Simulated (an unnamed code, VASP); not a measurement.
# Cross-check of InAs between VASP and the unnamed code, part 2 of 2

One calculation is typed for both programs; each brings its own data sets and cutoff. How far apart do they land?

VASP 6.6.1 and the unnamed code.

So far. Step 3 (VASP: band structure, r2SCAN): The run ends at a pressure of 1.30 GPa.

## Step 6: VASP: band structure, LDA, spin-orbit coupling

Level of this step: LDA, spin-orbit coupling; plane waves and PAW (In_d, As) (VASP).

The same cell, functional (in two slightly different forms), mesh and smearing now go to VASP, with its own data sets and cutoff.

INCAR

```
SYSTEM = InAs
PREC = Accurate
ENCUT = 350
EDIFF = 1E-06
NELM = 100
ISMEAR = 0
SIGMA = 0.03
LREAL = .FALSE.
ALGO = Normal
GGA = CA
LNONCOLLINEAR = .TRUE.
MAGMOM = 0 0 0 0 0 0
NBANDS = 30
GGA_COMPAT = .FALSE.
LASPH = .TRUE.
LSORBIT = .TRUE.
LORBIT = 11
LWAVE = .FALSE.
LCHARG = .FALSE.
KPAR = 4
```

POSCAR

```
InAs
1.0
    0.0000000000      3.0290000000      3.0290000000
    3.0290000000      0.0000000000      3.0290000000
    3.0290000000      3.0290000000      0.0000000000
In As
1 1
Direct
    0.0000000000      0.0000000000      0.0000000000
    0.7500000000      0.7500000000      0.7500000000
```

KPOINTS

```
Automatic mesh
0
Gamma
6 6 6
0 0 0
```

KPOINTS_OPT

```
Line mode
10
Line-mode
Reciprocal
  0.00000000   0.00000000   0.00000000 GAMMA
  0.50000000   0.00000000   0.50000000 X

  0.50000000   0.00000000   0.50000000 X
  0.50000000   0.25000000   0.75000000 W

  0.50000000   0.25000000   0.75000000 W
  0.37500000   0.37500000   0.75000000 K

  0.37500000   0.37500000   0.75000000 K
  0.00000000   0.00000000   0.00000000 GAMMA

  0.00000000   0.00000000   0.00000000 GAMMA
  0.50000000   0.50000000   0.50000000 L

  0.50000000   0.50000000   0.50000000 L
  0.62500000   0.25000000   0.62500000 U

  0.62500000   0.25000000   0.62500000 U
  0.50000000   0.25000000   0.75000000 W

  0.50000000   0.25000000   0.75000000 W
  0.50000000   0.50000000   0.50000000 L

  0.50000000   0.50000000   0.50000000 L
  0.37500000   0.37500000   0.75000000 K

  0.62500000   0.25000000   0.62500000 U
  0.50000000   0.00000000   0.50000000 X
```

PAW data sets: In_d and As (LDA family, release 64).

The run is started by

```bash
mpirun -np 4 vasp_ncl
```

Numbers of over 12 decimals in the logs are rounded to 6 here.

The log of the run:

```text
[banner, memory and clock lines left out]
running    4 mpi-ranks, on    1 nodes
[...]
LDA part: xc-table for (Slater(with rela. corr.)+CA(PZ))
 , standard interpolation
 POSCAR, INCAR and KPOINTS ok, starting setup
[...]
entering main loop
       N       E                     dE             d eps       ncg     rms          rms(c)
DAV:   1     0.137231699636E+03    0.13723E+03   -0.63142E+03  1320   0.101E+03
DAV:   2     0.459012572687E+01   -0.13264E+03   -0.12690E+03  1362   0.297E+02
DAV:   3    -0.884428165283E+01   -0.13434E+02   -0.13252E+02  1636   0.111E+02
DAV:   4    -0.934623864719E+01   -0.50196E+00   -0.50111E+00  1548   0.228E+01
[...]
DAV:  11    -0.905858361698E+01    0.16065E-04   -0.81555E-05  1886   0.174E-01    0.222E-02
DAV:  12    -0.905858558333E+01   -0.19664E-05   -0.16646E-05  1892   0.414E-02    0.163E-02
DAV:  13    -0.905858510075E+01    0.48258E-06   -0.59010E-07  1128   0.971E-03
   1 F= -.90585851E+01 E0= -.90585067E+01  d E =-.156719E-03  mag=    -0.0000     0.0000     0.0000
 Start KPOINTS_OPT (optional k-point list driver)
k-point batch [1-22\100]
       N       E                     dE             ncg
DAV:   1     0.903589569282E+03   -0.70777E+04     1326
DAV:   2    -0.198808489707E+04   -0.28917E+04     1358
DAV:   3    -0.228410148358E+04   -0.29602E+03     1660
DAV:   4    -0.229488831367E+04   -0.10787E+02     1602
DAV:   5    -0.229546210956E+04   -0.57380E+00     2136
DAV:   6    -0.229546811023E+04   -0.60007E-02     1700
DAV:   7    -0.229546838737E+04   -0.27714E-03     1988
DAV:   8    -0.229546839309E+04   -0.57241E-05     1612
DAV:   9    -0.229546839331E+04   -0.21303E-06     1100
[...]
k-point batch [89-100\100]
       N       E                     dE             ncg
DAV:   1     0.469837930872E+04   -0.52984E+04      720
DAV:   2     0.314227971436E+04   -0.15561E+04      734
DAV:   3     0.298226909949E+04   -0.16001E+03      928
DAV:   4     0.297667672523E+04   -0.55924E+01      872
DAV:   5     0.297636948754E+04   -0.30724E+00     1148
DAV:   6     0.297636663706E+04   -0.28505E-02      912
DAV:   7     0.297636648590E+04   -0.15116E-03     1104
DAV:   8     0.297636648315E+04   -0.27455E-05      856
DAV:   9     0.297636648305E+04   -0.99152E-07      626
```

OUTCAR, selected parts (step 6):

```text
  Total       -0.3323969     -0.3323969     -0.3323969      0.0000000     -0.0000000      0.0000000
  in kB       -9.5816383     -9.5816383     -9.5816383      0.0000000     -0.0000000      0.0000000
  external PRESSURE =      -9.5816383 kB  Pullay stress =       0.0000000 kB

 POSITION                                       TOTAL-FORCE (eV/Angst)
 -----------------------------------------------------------------------------------
      0.00000      0.00000      0.00000         0.000000      0.000000      0.000000
      4.54350      4.54350      4.54350        -0.000000     -0.000000     -0.000000
 -----------------------------------------------------------------------------------
    total drift:                               -0.000000     -0.000000     -0.000000

  FREE ENERGIE OF THE ION-ELECTRON SYSTEM (eV)
  ---------------------------------------------------
  free  energy   TOTEN  =        -9.0585851007 eV

  energy  without entropy=       -9.0584283814  energy(sigma->0) =       -9.05850674

 magnetization (x)
# of ion       s       p       d       tot
------------------------------------------
    1        0.000   0.000   0.000   0.000
    2        0.000  -0.000   0.000  -0.000
--------------------------------------------------
tot          0.000  -0.000   0.000  -0.000

 magnetization (y)
# of ion       s       p       d       tot
------------------------------------------
    1        0.000  -0.000   0.000  -0.000
    2        0.000   0.000   0.000   0.000
--------------------------------------------------
tot          0.000   0.000   0.000   0.000

 magnetization (z)
# of ion       s       p       d       tot
------------------------------------------
    1        0.000   0.000  -0.000   0.000
    2        0.000   0.000   0.000   0.000
--------------------------------------------------
tot          0.000   0.000  -0.000   0.000

[... 1 part as in an earlier step ...]

[... 2 further parts left out ...]
[key lines of the parts left out:]
E-fermi :   4.4046
```

The run ends at a pressure of -0.96 GPa.

## Step 7: Differences

What differs besides the data sets and the points named for the pairs above, as far as they apply: spin-orbit coupling enters by fully relativistic files in the unnamed code and inside the spheres in VASP; the two LDA forms differ slightly; the data sets hold 28 valence electrons in the unnamed code (fully relativistic PAW (standard-fr) files) and 18 in VASP; the cutoff is 420 eV in the unnamed code and 350 eV in VASP; the unnamed code makes its cores anew for this functional, VASP keeps those of its LDA data sets. Total energies have different zeros and are not compared.

The two programs side by side:

```csv
quantity,unnamed code,VASP,difference
pressure (GPa),-0.91,-0.96,+0.05
```

Levels from 3 eV below to 2 eV above the Fermi level differ by 11 meV r.m.s. and 45 meV at most; each VASP level is matched to the nearest of the unnamed code, which flatters the figure a little. The unnamed code's pressure holds a Pulay correction of 0.03 GPa; VASP's holds none.

## Step 8: unnamed code: band structure, r2SCAN, spin-orbit coupling

Levels along a path test the potential and the projectors away from the mesh points.

input.yaml

```yaml
crystal:
  lattice:
    - [0.0, 3.029, 3.029]
    - [3.029, 0.0, 3.029]
    - [3.029, 3.029, 0.0]
  atoms:
    - { symbol: In, position: [0.0, 0.0, 0.0] }
    - { symbol: As, position: [0.75, 0.75, 0.75] }
hamiltonian:
  xc: r2scan
  pseudopotentials: { kind: paw_fr }
magnetization:
  noncollinear: true
  spin_orbit: true
kpoints:
  mp_grid: { grid: [6, 6, 6] }
  band_path:
    path:
      - [0.0, 0.0, 0.0]
      - [0.16667, 0.0, 0.16667]
      - [0.33333, 0.0, 0.33333]
      - [0.5, 0.0, 0.5]
      - [0.5, 0.08333, 0.58333]
      - [0.5, 0.19444, 0.69444]
      - [0.5, 0.25, 0.75]
      - [0.45833, 0.29167, 0.75]
      - [0.40278, 0.34722, 0.75]
      - [0.375, 0.375, 0.75]
      - [0.20833, 0.20833, 0.41667]
      - [0.08333, 0.08333, 0.16667]
      - [0.0, 0.0, 0.0]
      - [0.22222, 0.22222, 0.22222]
      - [0.38889, 0.38889, 0.38889]
      - [0.51389, 0.47222, 0.51389]
      - [0.55556, 0.38889, 0.55556]
      - [0.61111, 0.27778, 0.61111]
      - [0.61111, 0.25, 0.63889]
      - [0.56944, 0.25, 0.68056]
      - [0.51389, 0.25, 0.73611]
      - [0.5, 0.27778, 0.72222]
      - [0.5, 0.38889, 0.61111]
      - [0.5, 0.47222, 0.52778]
      - [0.48611, 0.48611, 0.52778]
      - [0.43056, 0.43056, 0.63889]
      - [0.38889, 0.38889, 0.72222]
      - [0.59722, 0.19444, 0.59722]
      - [0.55556, 0.11111, 0.55556]
      - [0.5, 0.0, 0.5]
    npoints: 1
scf:
  occupations: { method: gaussian, width: 0.03 }
  n_extra_bands: 14
output:
  forces: true
  stress: true
  eigenvalues: true
```

The run is started by

```bash
dft run input.yaml --threads 2 --pin off --max-ram 4608MiB --backend cpu --events-out ev --progress --plain --runs-dir out
```

The log of the run:

```text
[...]
Crystal: 2 atoms, lattice volume = 55.581 Å³
Basis set: ecut = 500 eV, 1411 PW (Γ), exchange–correlation on 128×128×128 points (64 copies of the dense FFT grid, shifted against one another)
Bands: 42, of which v1, the nominal top of the filled ones, is band 28 counted from 1 (27 counted from 0)
[...]
k-point 1: bands = [... 24 lower, 7.1111, 7.1111, 7.3373, 7.3488, 9.1291, 9.1291, 12.0506, 12.0506, ... 10 higher]
  k-point 2: bands = [... 24 lower, 6.6159, 6.6159, 6.8522, 6.8621, 9.0111, 9.0111, 12.5218, 12.5218, ... 10 higher]
  k-point 15: bands = [... 24 lower, 4.6358, 4.6909, 4.7213, 4.8071, 10.9079, 10.9860, 11.2730, 11.3630, ... 10 higher]
[key lines of the parts left out:]
SCF converged after 7 iterations
Magnetization: |M| = 0.0000 μB,  M = (+0.0000, +0.0000, +0.0000) μB
Free energy (F): -10464.535893 eV
Fermi energy:    7.715389 eV
P = ⅓ Tr σ = 1.4544 GPa (14.544 kbar)
```

Wall time 40 s (2 threads of Arm Neoverse N1, shared host); peak memory 0.67 GiB; 77 s of CPU time.

## Step 9: VASP: band structure, r2SCAN, spin-orbit coupling

The same cell, functional, mesh and smearing now go to VASP, with its own data sets and cutoff.

Changes to INCAR since step 6:

```diff
@@ -9,3 +9,4 @@
 ALGO = Normal
-GGA = CA
+METAGGA = R2SCAN
+LASPH = .TRUE.
 LNONCOLLINEAR = .TRUE.
@@ -14,3 +15,2 @@
 GGA_COMPAT = .FALSE.
-LASPH = .TRUE.
 LSORBIT = .TRUE.
```

POSCAR is that of step 6.

KPOINTS is that of step 6.

KPOINTS_OPT is that of step 6.

PAW data sets: In_d and As (PBE family, release 64).

The run is started by

```bash
mpirun -np 4 vasp_ncl
```

The log of the run:

```text
[banner, memory and clock lines left out]
running    4 mpi-ranks, on    1 nodes
[...]
[... a notice as in an earlier step ...]

 LDA part: xc-table for (None), standard interpolation
 POSCAR, INCAR and KPOINTS ok, starting setup
[...]
entering main loop
       N       E                     dE             d eps       ncg     rms          rms(c)
DAV:   1     0.108170108317E+03    0.10817E+03   -0.64664E+03  1320   0.104E+03
DAV:   2    -0.273342143316E+02   -0.13550E+03   -0.12962E+03  1362   0.304E+02
DAV:   3    -0.409363447046E+02   -0.13602E+02   -0.13420E+02  1630   0.114E+02
DAV:   4    -0.414426798177E+02   -0.50634E+00   -0.50553E+00  1554   0.231E+01
[...]
DAV:  11    -0.380795920850E+02   -0.42397E-05   -0.11884E-04  1770   0.140E-01    0.603E-02
DAV:  12    -0.380795981204E+02   -0.60354E-05   -0.95681E-06  1520   0.274E-02    0.133E-02
DAV:  13    -0.380795984219E+02   -0.30151E-06   -0.16821E-06  1544   0.163E-02
   1 F= -.38079598E+02 E0= -.38079594E+02  d E =-.893474E-05  mag=    -0.0000     0.0000     0.0000
 Start KPOINTS_OPT (optional k-point list driver)
k-point batch [1-22\100]
       N       E                     dE             ncg
DAV:   1     0.828835908341E+03   -0.71525E+04     1326
DAV:   2    -0.212868547449E+04   -0.29575E+04     1352
DAV:   3    -0.243077196765E+04   -0.30209E+03     1624
DAV:   4    -0.244176869662E+04   -0.10997E+02     1608
DAV:   5    -0.244245758749E+04   -0.68889E+00     2318
DAV:   6    -0.244246298585E+04   -0.53984E-02     1664
DAV:   7    -0.244246326603E+04   -0.28019E-03     2104
DAV:   8    -0.244246327059E+04   -0.45544E-05     1558
DAV:   9    -0.244246327081E+04   -0.22212E-06     1124
[...]
k-point batch [89-100\100]
       N       E                     dE             ncg
DAV:   1     0.465595346527E+04   -0.53408E+04      720
DAV:   2     0.306453193000E+04   -0.15914E+04      726
DAV:   3     0.290033073579E+04   -0.16420E+03      928
DAV:   4     0.289470582617E+04   -0.56249E+01      868
DAV:   5     0.289433397916E+04   -0.37185E+00     1252
DAV:   6     0.289433236657E+04   -0.16126E-02      898
DAV:   7     0.289433227882E+04   -0.87752E-04     1078
DAV:   8     0.289433227686E+04   -0.19608E-05      784
DAV:   9     0.289433227672E+04   -0.13324E-06      586
```

Parts of OUTCAR (step 9):

```text
  Total        0.4329146      0.4329146      0.4329146     -0.0000000     -0.0000000      0.0000000
  in kB       12.4791501     12.4791501     12.4791501     -0.0000000     -0.0000000      0.0000000
  external PRESSURE =      12.4791501 kB  Pullay stress =       0.0000000 kB

 POSITION                                       TOTAL-FORCE (eV/Angst)
 -----------------------------------------------------------------------------------
      0.00000      0.00000      0.00000         0.000000      0.000000      0.000000
      4.54350      4.54350      4.54350        -0.000000     -0.000000     -0.000000
 -----------------------------------------------------------------------------------
    total drift:                                0.000000      0.000000      0.000000

  FREE ENERGIE OF THE ION-ELECTRON SYSTEM (eV)
  ---------------------------------------------------
  free  energy   TOTEN  =       -38.0795984219 eV

  energy  without entropy=      -38.0795894872  energy(sigma->0) =      -38.07959395

 magnetization (x)
# of ion       s       p       d       tot
------------------------------------------
    1       -0.000   0.000  -0.000   0.000
    2        0.000  -0.000   0.000  -0.000
--------------------------------------------------
tot         -0.000   0.000  -0.000  -0.000

 magnetization (y)
# of ion       s       p       d       tot
------------------------------------------
    1       -0.000   0.000  -0.000   0.000
    2        0.000   0.000  -0.000  -0.000
--------------------------------------------------
tot         -0.000   0.000  -0.000   0.000

 magnetization (z)
# of ion       s       p       d       tot
------------------------------------------
    1       -0.000  -0.000  -0.000  -0.000
    2       -0.000  -0.000   0.000  -0.000
--------------------------------------------------
tot         -0.000  -0.000  -0.000  -0.000

[... 2 parts as in an earlier step ...]

[... 1 further part left out ...]
[key lines of the parts left out:]
E-fermi :   4.3899
```

The run ends at a pressure of 1.25 GPa.

## Step 10: Side by side

The two programs side by side:

```csv
quantity,unnamed code,VASP,difference
pressure (GPa),1.45,1.25,+0.21
gap over the path points (eV),0.113,0.107,+0.005
```

Levels at points of the path, from each program's valence-band top (eV; 6 filled, then empty):

```csv
k (reciprocal lattice),unnamed code,VASP
0.000 0.000 0.000,-0.34 -0.34 0.00 0.00 0.00 0.00 0.11 0.11 3.85 3.85 4.31 4.31,-0.33 -0.33 0.00 0.00 0.00 0.00 0.11 0.11 3.85 3.85 4.30 4.30
0.167 0.000 0.167,-2.58 -2.58 -1.02 -1.02 -0.89 -0.89 2.44 2.44 3.11 3.11 5.34 5.34,-2.59 -2.59 -1.01 -1.01 -0.89 -0.89 2.44 2.44 3.11 3.11 5.34 5.34
0.333 0.000 0.333,-4.86 -4.86 -2.08 -2.08 -2.04 -2.04 2.03 2.03 2.80 2.80 7.74 7.74,-4.87 -4.87 -2.09 -2.09 -2.04 -2.04 2.02 2.02 2.79 2.79 7.73 7.73
0.500 0.000 0.500,-6.02 -6.02 -2.50 -2.50 -2.49 -2.49 1.73 1.73 2.25 2.25 9.62 9.62,-6.03 -6.03 -2.50 -2.50 -2.49 -2.49 1.72 1.72 2.24 2.24 9.62 9.62
0.500 0.083 0.583,-6.00 -5.97 -2.69 -2.68 -2.64 -2.60 2.14 2.20 2.64 2.68 8.59 8.69,-6.00 -5.98 -2.69 -2.68 -2.64 -2.61 2.13 2.19 2.63 2.68 8.59 8.69
0.500 0.194 0.694,-5.91 -5.86 -3.10 -3.03 -3.01 -2.91 3.71 3.79 3.98 4.08 6.12 6.29,-5.92 -5.87 -3.10 -3.03 -3.01 -2.92 3.71 3.78 3.97 4.08 6.12 6.28
0.500 0.250 0.750,-5.89 -5.83 -3.17 -3.09 -3.08 -2.96 4.36 4.48 4.52 4.54 5.23 5.48,-5.90 -5.85 -3.17 -3.09 -3.08 -2.97 4.36 4.47 4.51 4.54 5.23 5.47
0.458 0.292 0.750,-5.89 -5.84 -3.29 -3.28 -2.75 -2.71 3.62 3.63 4.52 4.60 5.86 6.03,-5.90 -5.85 -3.29 -3.28 -2.75 -2.72 3.61 3.62 4.52 4.60 5.86 6.02
0.403 0.347 0.750,-5.90 -5.85 -3.43 -3.42 -2.21 -2.19 2.48 2.49 4.49 4.55 7.15 7.29,-5.91 -5.86 -3.43 -3.43 -2.21 -2.20 2.48 2.49 4.49 4.54 7.14 7.29
0.375 0.375 0.750,-5.90 -5.85 -3.45 -3.44 -2.10 -2.10 2.31 2.31 4.49 4.54 7.60 7.75,-5.91 -5.86 -3.45 -3.44 -2.11 -2.10 2.30 2.30 4.48 4.53 7.60 7.75
```

Among the levels compared (up to four filled and three empty ones at each point), filled levels agree within 10 meV and empty ones within 11 meV.

## Step 11: What came out

| Quantity | Value |
| --- | --- |
| difference in gap over the path points (band structure, r2SCAN) | 0.0024 eV |
| r.m.s. difference of levels near the Fermi level (band structure, LDA, spin-orbit coupling) | 11 meV |
| difference in gap over the path points (band structure, r2SCAN, spin-orbit coupling) | 0.0054 eV |

**Reading.** The r.m.s. difference of levels near the Fermi level is 11 meV (band structure, LDA, spin-orbit coupling), within the 80 meV picked in this series as the mark of a large difference. 1 further run on this material is not shown. How closely two codes agree says nothing of how well the functional describes the real material.

[Lines on the potential files, build, host, timing and source positions are cut from VASP's logs without a mark.]

[Logs are printed without paths, hosts, clocks, repeated set-up lines and the standing remarks that a program may print on its own settings, such as how far it seeks lower states.]

[Hosts, paths, dates, database ids (printed as entryN), source tags and the programs' standing remarks are cut or masked in the printed files.]
